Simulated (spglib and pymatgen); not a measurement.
## Mn7PbO12 structure problem

```yaml
crystal:
  lattice:
    - [-3.78465, 3.78465, 3.78465]
    - [3.78465, -3.78465, 3.78465]
    - [3.78465, 3.78465, -3.78465]
  atoms:
    - { symbol: Mn, position: [0.50000, 0.00000, 0.50000] }
    - { symbol: Mn, position: [0.50000, 0.50000, 0.00000] }
    - { symbol: Mn, position: [0.00000, 0.50000, 0.50000] }
    - { symbol: Mn, position: [0.00000, 0.00000, 0.50000] }
    - { symbol: Mn, position: [0.50000, 0.50000, 0.50000] }
    - { symbol: Mn, position: [0.00000, 0.50000, 0.00000] }
    - { symbol: Mn, position: [0.50000, 0.00000, 0.00000] }
    - { symbol: Pb, position: [0.00000, 0.00000, 0.00000] }
    - { symbol: O, position: [0.18158, 0.86878, 0.68720] }
    - { symbol: O, position: [0.81842, 0.13122, 0.31280] }
    - { symbol: O, position: [0.18158, 0.49438, 0.31280] }
    - { symbol: O, position: [0.81842, 0.50562, 0.68720] }
    - { symbol: O, position: [0.68720, 0.18158, 0.86878] }
    - { symbol: O, position: [0.31280, 0.81842, 0.13122] }
    - { symbol: O, position: [0.31280, 0.18158, 0.49438] }
    - { symbol: O, position: [0.68720, 0.81842, 0.50562] }
    - { symbol: O, position: [0.86878, 0.68720, 0.18158] }
    - { symbol: O, position: [0.13122, 0.31280, 0.81842] }
    - { symbol: O, position: [0.49438, 0.31280, 0.18158] }
    - { symbol: O, position: [0.50562, 0.68720, 0.81842] }
```

Problem. Convert this structure to an XYZ file.

Solution. 
```xyz
20
Lattice="-3.7847 3.7847 3.7847 3.7847 -3.7847 3.7847 3.7847 3.7847 -3.7847" Properties=species:S:1:pos:R:3 pbc="T T T"
Mn     0.0000     3.7847     0.0000
Mn     0.0000     0.0000     3.7847
Mn     3.7847     0.0000     0.0000
Mn     1.8923     1.8923    -1.8923
Mn     1.8923     1.8923     1.8923
Mn     1.8923    -1.8923     1.8923
Mn    -1.8923     1.8923     1.8923
Pb     0.0000     0.0000     0.0000
O      5.2016     0.0000     1.3744
O     -1.4170     3.7847     2.4102
O      2.3677     0.0000     1.3744
O      1.4170     3.7847     2.4102
O      1.3744     5.2016     0.0000
O      2.4102    -1.4170     3.7847
O      1.3744     2.3677     0.0000
O      2.4102     1.4170     3.7847
O      0.0000     1.3744     5.2016
O      3.7847     2.4102    -1.4170
O      0.0000     1.3744     2.3677
O      3.7847     2.4102     1.4170
```

The structure is the DFT-relaxed one (GGA, GGA+U or r2SCAN) of Materials Project entry mp-1105431. Analysis: spglib and pymatgen, 0.01 Å.
